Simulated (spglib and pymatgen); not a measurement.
Simulated powder pattern, Fe Kα, λ = 1.93735 Å (kinematic, ideal powder, no thermal factors, no anomalous dispersion; the 14 strongest lines at most, above 1 %, up to 2θ = 90°):

```csv
2θ (°),I/Imax (%)
23.53,18
31.22,25
33.51,37
39.46,100
41.12,31
43.94,18
44.16,27
47.92,25
48.12,37
49.03,70
51.66,57
68.09,22
73.82,18
82.89,21
```

Pick the candidate that matches the pattern.
A. Lu2SiO5, P2₁/c (No. 14), a = 8.9736 Å, b = 6.5443 Å, c = 6.5552 Å, α = γ = 90.00°, β = 100.02°
B. Lu2SiO5, C2/c (No. 15), a = 14.1677 Å, b = 6.5885 Å, c = 10.1318 Å, α = γ = 90.00°, β = 122.08°
C. Lu2Si5Ru3, P4/mnc (No. 128), a = b = 10.6248 Å, c = 5.5160 Å, α = β = γ = 90.00°
D. Sm2Si5Ru3, P4/mnc (No. 128), a = b = 10.7572 Å, c = 5.7115 Å, α = β = γ = 90.00°

C, Lu2Si5Ru3, P4/mnc (No. 128), a = b = 10.6248 Å, c = 5.5160 Å, α = β = γ = 90.00°

Other candidates: Lu2SiO5, DFT-relaxed, Materials Project mp-18195; Lu2SiO5, DFT-relaxed, Materials Project mp-16969; Sm2Si5Ru3, DFT-relaxed, Materials Project mp-697708.

Coordinates from mp-669402 of the Materials Project (computed, not measured). Analysis: spglib and pymatgen, 0.01 Å.
